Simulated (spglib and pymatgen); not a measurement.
Simulated powder pattern, Fe Kα, λ = 1.93735 Å (kinematic, ideal powder, no thermal factors, no anomalous dispersion; the 14 strongest lines at most, above 1 %, up to 2θ = 90°):

| 2θ (°) | I/Imax (%) |
|---|---|
| 14.47 | 100 |
| 21.03 | 99 |
| 25.80 | 37 |
| 26.04 | 46 |
| 26.76 | 34 |
| 30.45 | 26 |
| 30.86 | 31 |
| 36.69 | 31 |
| 37.02 | 61 |
| 37.59 | 39 |
| 37.79 | 58 |
| 38.10 | 24 |
| 38.25 | 40 |
| 38.98 | 26 |

Pick the candidate that matches the pattern.
A) MgCrP2O7, P-1 (No. 2), a = 5.4854 Å, b = 6.5134 Å, c = 7.5167 Å, α = 80.85°, β = 87.06°, γ = 71.80°
B) BaCdP2O7, P-1 (No. 2), a = 5.7405 Å, b = 7.1760 Å, c = 7.7748 Å, α = 78.42°, β = 89.42°, γ = 86.38°
C) BaCr2(P2O7)2, P-1 (No. 2), a = 6.2529 Å, b = 6.2825 Å, c = 7.9779 Å, α = 96.61°, β = 101.52°, γ = 105.90°
D) Ba2CrMoO6, I4/mmm (No. 139), a = b = 5.8101 Å, c = 8.0057 Å, α = β = γ = 90.00°

C, BaCr2(P2O7)2, P-1 (No. 2), a = 6.2529 Å, b = 6.2825 Å, c = 7.9779 Å, α = 96.61°, β = 101.52°, γ = 105.90°

Other candidates: Ba2CrMoO6, DFT-relaxed, Materials Project mp-1079901; BaCdP2O7, DFT-relaxed, Materials Project mp-6695; MgCrP2O7, DFT-relaxed, Materials Project mp-1042039.

Structure: Materials Project mp-1192170, relaxed with DFT. (spglib and pymatgen; tolerance 0.01 Å.)
